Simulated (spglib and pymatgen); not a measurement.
# Re₇B₃ in P6₃mc

Space group P6₃mc (No. 186); a = 7.521 Å, b = 7.521 Å, c = 4.894 Å, α = 90.00°, β = 90.00°, γ = 120.00°

```
atom  site  symmetry       x       y       z
----  ----  --------  ------  ------  ------
Re      2b       3m.  0.3333  0.6667  0.0840
Re      6c       .m.  0.1228  0.2456  0.2522
Re      6c       .m.  0.5459  0.0918  0.0499
B       6c       .m.  0.3788  0.1894  0.3405
```

Q: List all atoms of the conventional cell.

A: 20 atoms, in fractional coordinates:

```json
[
 {"atom": "Re", "x": "0.3333", "y": "0.6667", "z": "0.0840"},
 {"atom": "Re", "x": "0.6667", "y": "0.3333", "z": "0.5840"},
 {"atom": "Re", "x": "0.1228", "y": "0.2456", "z": "0.2522"},
 {"atom": "Re", "x": "0.1228", "y": "0.8772", "z": "0.2522"},
 {"atom": "Re", "x": "0.2456", "y": "0.1228", "z": "0.7522"},
 {"atom": "Re", "x": "0.7544", "y": "0.8772", "z": "0.2522"},
 {"atom": "Re", "x": "0.8772", "y": "0.1228", "z": "0.7522"},
 {"atom": "Re", "x": "0.8772", "y": "0.7544", "z": "0.7522"},
 {"atom": "Re", "x": "0.0918", "y": "0.5459", "z": "0.5499"},
 {"atom": "Re", "x": "0.4541", "y": "0.5459", "z": "0.5499"},
 {"atom": "Re", "x": "0.4541", "y": "0.9082", "z": "0.5499"},
 {"atom": "Re", "x": "0.5459", "y": "0.0918", "z": "0.0499"},
 {"atom": "Re", "x": "0.5459", "y": "0.4541", "z": "0.0499"},
 {"atom": "Re", "x": "0.9082", "y": "0.4541", "z": "0.0499"},
 {"atom": "B", "x": "0.1894", "y": "0.3788", "z": "0.8405"},
 {"atom": "B", "x": "0.1894", "y": "0.8106", "z": "0.8405"},
 {"atom": "B", "x": "0.3788", "y": "0.1894", "z": "0.3405"},
 {"atom": "B", "x": "0.6212", "y": "0.8106", "z": "0.8405"},
 {"atom": "B", "x": "0.8106", "y": "0.1894", "z": "0.3405"},
 {"atom": "B", "x": "0.8106", "y": "0.6212", "z": "0.3405"}
]
```

The structure is the DFT-relaxed one (GGA, GGA+U or r2SCAN) of Materials Project entry mp-1106180. Worked out with spglib and pymatgen to 0.01 Å.
